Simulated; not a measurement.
C2H3N, SMILES [C-]#[N+]C.

Geometry optimised at PBE0-D3(BJ)/def2-TZVP.

Two levels are set side by side: PBE/def2-TZVPD and PBE0/def2-TZVPD. Energy differences of separate SCF runs at the same geometry; the states with an electron removed or added have multiplicity 2 and 2. Differences are taken from unrounded values.

| quantity | PBE0 |
|---|---|
| vertical ionisation energy (eV) | 11.24 |
| vertical singlet–triplet gap (eV) | 5.83 |

Question: What does PBE give, and how far is it from PBE0? (The exact figures need the calculation; the answer reports its results.)

Answer: 
| quantity | PBE | PBE minus PBE0 |
|---|---|---|
| vertical ionisation energy (eV) | 11.16 | -0.08 |
| vertical singlet–triplet gap (eV) | 5.86 | 0.03 |

On these quantities the two levels nearly agree.
